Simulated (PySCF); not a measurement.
Gas-phase reaction: 2 H3SiCCH + 2 C4H10 (n-butane) → 2 H2CSiH2 + 5 C2H4

Energies from PySCF, thermal terms from the rigid-rotor harmonic-oscillator model, ideal gas at 1 bar. † marks an energy on the PBE0/def2-TZVP geometry and frequencies. All species are closed-shell singlets. B3LYP is the form with VWN-RPA correlation. H2CSiH2: computed as isolated molecules; such fragments, hydroxides, amides, oligomers or adducts are transient or little studied in the gas.

B3LYP/def2-TZVP† gives ΔH°(298 K) = 368 kJ.

Problem. What do BLYP/def2-TZVP†, ωB97X-V/def2-TZVP†, LDA/def2-TZVP† give?

Solution. BLYP/def2-TZVP†: 311 kJ; ωB97X-V/def2-TZVP†: 477 kJ; LDA/def2-TZVP†: 506 kJ. For scale, ΔH°(298 K) is 368 kJ at this level, 443 kJ at ωB97M-V/def2-TZVP†, and runs from 311 to 583 kJ over the 18 levels computed.
